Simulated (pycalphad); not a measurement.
Phase fractions of Al-14.09Li-12.05Cu (at.%)

Computed with pycalphad from the COST 507 light-alloy database (1999), at 1 atm. The data set is of 1999 and partly superseded. Phase fractions are per mole of atoms.

| T (°C) | liquid | ALCULI_T1 | fcc | ALCULI_T2 |
|---|---|---|---|---|
| 577 | 1.000 | - | - | - |
| 527 | - | 0.448 | 0.552 | - |
| 477 | - | (withheld) | (withheld) | - |
| 427 | - | (withheld) | (withheld) | - |
| 377 | - | 0.475 | 0.519 | 0.006 |
| 327 | - | 0.466 | 0.503 | 0.031 |
| 277 | - | 0.458 | 0.490 | 0.052 |
| 227 | - | 0.452 | 0.480 | 0.068 |

Task: Some entries are withheld; supply them.

Result: 
- 477, ALCULI_T1: 0.464
- 477, fcc: 0.536
- 427, ALCULI_T1: 0.473
- 427, fcc: 0.527

Database names, with the compositions (at.%) that they take in these runs: ALCULI_T1: Al 50 Li 25 Cu 25; ALCULI_T2: Al 57 Li 32 Cu 11.
